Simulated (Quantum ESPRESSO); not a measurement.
Ba4SO3, space group Pm-3m (No. 221):

```xyz
8
Lattice="5.8847 0.0000 0.0000 0.0000 5.8847 0.0000 0.0000 0.0000 5.8847" Properties=species:S:1:pos:R:3 pbc="T T T"
Ba     0.0000     0.0000     0.0000
S      2.9423     0.0000     0.0000
Ba     0.0000     2.9423     2.9423
O      2.9423     2.9423     2.9423
Ba     2.9423     0.0000     2.9423
O      0.0000     0.0000     2.9423
Ba     2.9423     2.9423     0.0000
O      0.0000     2.9423     0.0000
```
The cell was made here from a computed Materials Project entry: one of 4 O replaced by S, cell and atoms relaxed (PBE without dispersion, pw.x of a modified build of Quantum ESPRESSO, symmetry kept). The parent is BaO in Fm-3m. The swapped cell is a model, not a known phase. Stability against distortions was not tested.

```
site  Wyckoff letter  site symmetry
----  --------------  -------------
Ba1                c          4/mmm
S                  b           m-3m
Ba2                a           m-3m
O                  d          4/mmm
```

Cores are frozen. Ba had no test against all-electron runs. Spin–orbit coupling is left out, a limit on Ba.

**Question.** Where does symmetry force the field gradient to vanish or to be axial, and what does PBE PAW (JTH datasets; density from pw.x of Quantum ESPRESSO, gradients reconstructed from it by a script) give?

**Answer.** 
```json
[
 {"site": "Ba1", "by symmetry": "axial, η = 0 (an axis of order 3 or more)", "Vzz (a.u.)": "-0.999", "η_Q": "0.00"},
 {"site": "S", "by symmetry": "vanishes (cubic site)", "Vzz (a.u.)": "0", "η_Q": "–"},
 {"site": "Ba2", "by symmetry": "vanishes (cubic site)", "Vzz (a.u.)": "0", "η_Q": "–"},
 {"site": "O", "by symmetry": "axial, η = 0 (an axis of order 3 or more)", "Vzz (a.u.)": "under 0.02", "η_Q": "–"}
]
```
